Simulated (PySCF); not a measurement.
Gas-phase reaction: 2 InCl2 + 3 F2 → 2 InF3 + 4 Cl

Computed with PySCF and rigid-rotor harmonic-oscillator thermochemistry at 1 bar. † marks an energy on the PBE0/def2-TZVP geometry and frequencies; other levels use their own. MP2 and CCSD(T) freeze the core. Open shells (unrestricted): InCl2 (multiplicity 2), Cl (multiplicity 2, electronic degeneracy 6); the rest are closed-shell singlets. Spin-orbit splitting is ignored; it lowers the true energy and changes the entropy of Cl. In: scalar-relativistic def2 core potential, no spin-orbit coupling. InCl2: computed as isolated molecules; such fragments, hydroxides, amides, oligomers or adducts are transient or little studied in the gas. MP2 isn't extrapolated to the basis-set limit; its ΔH°(298 K) is -831.4 kJ in def2-SVP and -763.9 kJ in def2-TZVPP. CCSD(T) isn't extrapolated to the basis-set limit; its ΔH°(298 K) is -752.9 kJ in def2-SVP and -727.5 kJ in def2-TZVPP. The harmonic model lacks anharmonicity and excited electronic states, which grow with temperature; levels with a mode under 35 cm⁻¹ are left out. Soft modes under 120 cm⁻¹ make the harmonic entropy rough for InCl2.

| level | ΔE electronic, kJ | ΔH°(298 K), kJ | ΔS°(298 K), J/K | ΔG°(1000 K), kJ |
|---|---|---|---|---|
| BLYP/def2-TZVP† | -631 | -629 | 59 | -701 |
| CCSD(T)/def2-TZVPP† | -729 | -727 | 59 | -799 |
| HF/def2-TZVP† | -1044 | -1043 | 59 | -1114 |
| MP2/def2-TZVPP† | -766 | -764 | 59 | -835 |
| PBE/def2-SVP | -497 | -494 | 59 | -564 |
| PBE0/def2-QZVP† | -675 | -673 | 59 | -744 |
| PBE0/def2-TZVP | -650 | -648 | 59 | -719 |
| LDA/def2-TZVP† | -474 | -472 | 59 | -543 |
ΔH° is lowest at HF/def2-TZVP† and highest at LDA/def2-TZVP†. No reference value is set beside these.
